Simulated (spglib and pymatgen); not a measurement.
Space group P2₁/m (No. 11); a = 7.651 Å, b = 5.671 Å, c = 8.316 Å, α = 90.00°, β = 113.03°, γ = 90.00°

| atom | site | symmetry | x | y | z |
|---|---|---|---|---|---|
| Ca | 2e | m | 0.2052 | 0.2500 | 0.2470 |
| Ca | 2e | m | 0.8227 | 0.2500 | 0.4140 |
| Al | 2b | -1 | 0.5000 | 0.0000 | 0.0000 |
| P | 2e | m | 0.0772 | 0.2500 | 0.8161 |
| P | 2e | m | 0.4999 | 0.2500 | 0.6673 |
| O | 4f | 1 | 0.4465 | 0.5265 | 0.2084 |
| O | 2e | m | 0.2865 | 0.2500 | 0.5535 |
| O | 2e | m | 0.6196 | 0.2500 | 0.5584 |
| O | 4f | 1 | 0.0128 | 0.0294 | 0.6964 |
| O | 2e | m | 0.0051 | 0.7500 | 0.0436 |
| O | 2e | m | 0.3039 | 0.2500 | 0.9132 |
| O | 2e | m | 0.6502 | 0.2500 | 0.1081 |

Task: List the spots of the zero-order Laue zone for the beam along [211].

Result: one of each Friedel pair, out to 0.70 1/Å (kinematic intensities, thin crystal, no double diffraction; above 0.5 % of the strongest):

```
hkl      g (1/Å)  d (Å)  I (%)
-------  -------  -----  -----
0 1 -1     0.219  4.556    2.4
1 -1 -1    0.232  4.310    6.6
1 0 -2     0.244  4.102     15
1 -2 0     0.380  2.630     15
1 1 -3     0.402  2.489    8.7
2 -1 -3    0.422  2.368     47
0 2 -2     0.439  2.278    3.5
2 -2 -2    0.464  2.155     28
2 0 -4     0.488  2.051    100
1 -3 1     0.576  1.736     16
2 -3 -1    0.590  1.694     31
1 2 -4     0.600  1.667     49
3 -2 -4    0.636  1.572     13
3 -1 -5    0.649  1.540     88
0 3 -3     0.658  1.519     14
3 -3 -3    0.696  1.437    1.6
```

The structure is the DFT-relaxed one (GGA, GGA+U or r2SCAN) of Materials Project entry mp-1193850. By spglib and pymatgen, symprec 0.01 Å.
